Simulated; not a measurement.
LiH (rock salt), cell Li32H32, at 300 K and a fixed volume of 8.49 Å³/atom (total pressure 2.0 GPa in the classical run, on this k-sampling). Method: PBE (plane waves, PAW). k-points: Γ only. The nuclei were sampled twice by Langevin dynamics: as classical particles (1.8 ps), and as quantum particles by path-integral MD with a ring of 7 beads (2.2 ps). The classical run's thermal shifts were scaled from its mean of 298 K to the target. k_BT = 25.9 meV.

| quantity | classical nuclei | quantum nuclei |
|---|---|---|
| kinetic energy of the nuclei (meV/atom) | 39 | 64 |
| potential energy above the static lattice (meV/atom) | 38 ± 1 | 61 |
| pressure above the static lattice's (GPa) | 1.74 ± 0.03 | 2.48 ± 0.01 |
| U_iso of H (mean-square displacement along one axis) | 0.014 Å² | 0.024 Å² |
| U_iso of Li (mean-square displacement along one axis) | 0.014 Å² | 0.015 Å² |
| H-Li bond: mean and spread (Å) | 2.053, 0.170 | 2.058, 0.193 |
| shift of the gap at the cell's Γ point from the static lattice (meV) | -130 | -300 |

Quantum less classical: total energy +48 ± 1 meV/atom, pressure +0.74 ± 0.03 GPa. The beads spread about their centres by 0.18 Å (H), 0.07 Å (Li) rms. Sizes and k-sampling are small, so the differences are more reliable than the absolute values.

The quantum run took around 19 core-hours (rough), the classical one roughly 110 core-minutes.
